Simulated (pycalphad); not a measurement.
## Phase fractions of Sn-76.65Al (at.%)

All values are pycalphad results on the COST 507 light-alloy database (1999) (1 atm), not direct measurements. The data set is of 1999 and partly superseded. Phase fractions are per mole of atoms.

```
T (K)  LIQUID  FCC_A1  BCT_A5
-----  ------  ------  ------
900     1.000       -       -
850     0.505   0.495       -
800     0.348   0.652       -
750     0.299   0.701       -
700     0.273   0.727       -
650     0.258   0.742       -
600     0.248   0.752       -
550     0.242   0.758       -
500         -   0.764   0.236
450         -   0.765   0.235
400         -   0.766   0.234
350         -   0.766   0.234
```

FCC_A1 is fcc; BCT_A5 is bct (Sn).
